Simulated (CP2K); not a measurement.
CP2K 2026.2, DFT, PBE, Gaussian and plane waves, DZVP-MOLOPT bases, GTH-PBE potentials: BeBr2, supercell, atoms displaced (from the phase in space group 72, mp-30139) (Be2Br4), 6 atoms. Basis and mesh were picked for this test and aren't claimed converged.

| Quantity | Value |
|---|---|
| cell | 6.63, 6.63, 6.63 Å; 128.7, 74.1, 130.4° |
| distance to the nearest atom | 2.14 to 2.20 Å |
| task | scf |
| basis | Be=DZVP-MOLOPT-SR-GTH-q4 Br=DZVP-MOLOPT-SR-GTH-q7 |
| GLOBAL/RUN_TYPE | ENERGY_FORCE |
| GLOBAL/PRINT_LEVEL | LOW |
| QS/METHOD | GPW |
| QS/EPS_DEFAULT | 1e-12 |
| MGRID/CUTOFF | 400 Ry |
| MGRID/REL_CUTOFF | 50 Ry |
| SCF/EPS_SCF | 1e-06 |
| SCF/OUTER_SCF/EPS_SCF | 1e-06 |
| GLOBAL/PREFERRED_DIAG_LIBRARY | ELPA (default) |
| SCF/OT/ALGORITHM | STRICT (default) |
| MGRID/NGRIDS | 4 (default) |
| basis functions | 64 |

One run each.

All on 2 ranks. Base settings, kept where nothing else is said: SCF/SCF_GUESS = ATOMIC, SCF/MAX_SCF = 25, SCF/OT/MINIMIZER = DIIS, SCF/OT/PRECONDITIONER = FULL_SINGLE_INVERSE, SCF/OUTER_SCF/MAX_SCF = 12, SCF/OT/LINESEARCH = 2PNT (default), SCF/OT/PRECOND_SOLVER = DEFAULT (default), SCF/OT/N_HISTORY_VEC = 7 (default) (SCF/OT/ENERGY_GAP not set). The settings tried:
- SCF/OT/PRECOND_SOLVER = INVERSE_UPDATE
- the base settings
- SCF/OT/MINIMIZER = SD, SCF/OT/PRECONDITIONER = FULL_ALL
- SCF/MAX_SCF = 300, SCF/OUTER_SCF/MAX_SCF = 1
- SCF/OT/MINIMIZER = SD
- SCF/OT/MINIMIZER = BROYDEN, SCF/OT/PRECONDITIONER = FULL_ALL
- SCF/OT/PRECONDITIONER = FULL_ALL
- SCF/MAX_SCF = 5, SCF/OUTER_SCF/MAX_SCF = 60
- SCF/OT/PRECONDITIONER = FULL_ALL, SCF/OT/ENERGY_GAP = 0.001
- SCF/OT/N_HISTORY_VEC = 15
- SCF/SCF_GUESS = CORE
- SCF/OT/MINIMIZER = BROYDEN
- SCF/OT/MINIMIZER = CG, SCF/OT/LINESEARCH = 3PNT
- SCF/OT/PRECONDITIONER = FULL_SINGLE

Q: Which settings need the fewest SCF steps (line-search steps included), which the most, and do any fail to converge?

A: Fewest SCF steps (line-search steps included), with those close behind: SCF/OT/PRECONDITIONER = FULL_ALL, SCF/OT/ENERGY_GAP = 0.001 (21); SCF/OT/PRECONDITIONER = FULL_ALL (21); SCF/OT/MINIMIZER = BROYDEN, SCF/OT/PRECONDITIONER = FULL_ALL (22). Most among those that reach the base run's result: SCF/OT/MINIMIZER = SD (203). All converged.

| setting | SCF steps (line-search steps included) | end |
|---|---|---|
| SCF/OT/PRECONDITIONER = FULL_ALL, SCF/OT/ENERGY_GAP = 0.001 | 21 | converged |
| SCF/OT/PRECONDITIONER = FULL_ALL | 21 | converged |
| SCF/OT/MINIMIZER = BROYDEN, SCF/OT/PRECONDITIONER = FULL_ALL | 22 | converged |
| SCF/MAX_SCF = 5, SCF/OUTER_SCF/MAX_SCF = 60 | 35 | converged |
| SCF/OT/N_HISTORY_VEC = 15 | 35 | converged |
| the base settings | 38 | converged |
| SCF/OT/PRECOND_SOLVER = INVERSE_UPDATE | 38 | converged |
| SCF/SCF_GUESS = CORE | 38 | converged |
| SCF/MAX_SCF = 300, SCF/OUTER_SCF/MAX_SCF = 1 | 44 | converged |
| SCF/OT/MINIMIZER = BROYDEN | 57 | converged |
| SCF/OT/MINIMIZER = SD, SCF/OT/PRECONDITIONER = FULL_ALL | 58 | converged |
| SCF/OT/PRECONDITIONER = FULL_SINGLE | 62 | converged |
| SCF/OT/MINIMIZER = CG, SCF/OT/LINESEARCH = 3PNT | 110 | converged |
| SCF/OT/MINIMIZER = SD | 203 | converged |

An iteration's cost differs between solvers, so these counts don't give the time.
